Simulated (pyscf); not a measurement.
`[SiH3][SiH2][Cl]` + `[SiH3][GeH3]` → `[SiH3][SiH2][GeH2][SiH3]` + `[ClH]` (four-centre exchange; singlet surface; Cl–Si, Ge–H broken, Ge–Si, Cl–H formed). PySCF, gas phase, ωB97X-D3(BJ)/def2-SVP geometries. Energies in kJ/mol from the separated reactants.

| level | barrier | reaction energy |
|---|---|---|
| ωB97X-D3(BJ)/def2-TZVP | 200.5 | +58.1 |
| B3LYP-D3(BJ)/def2-TZVP | ? | ? |
| PBE0-D3(BJ)/def2-TZVP | 189.0 | +56.0 |
| M06-2X/def2-TZVP | 209.9 | +72.1 |
| ωB97M-D3(BJ)/def2-TZVP | ? | +68.5 |
| HF/def2-TZVP | 317.2 | +87.7 |

### Question
Fill in the missing entries.

### Answer

- B3LYP-D3(BJ)/def2-TZVP, barrier: 199.1
- B3LYP-D3(BJ)/def2-TZVP, reaction energy: +63.6
- ωB97M-D3(BJ)/def2-TZVP, barrier: 215.5

The functionals in the table span 26.4 kJ/mol in this barrier, from PBE0-D3(BJ) to ωB97M-D3(BJ)/def2-TZVP. At the saddle there is also a short H–Si contact that neither side keeps. This is the saddle that the search found; another between the same sides may lie lower. Elements up to Kr have no core potential and no relativistic terms here.
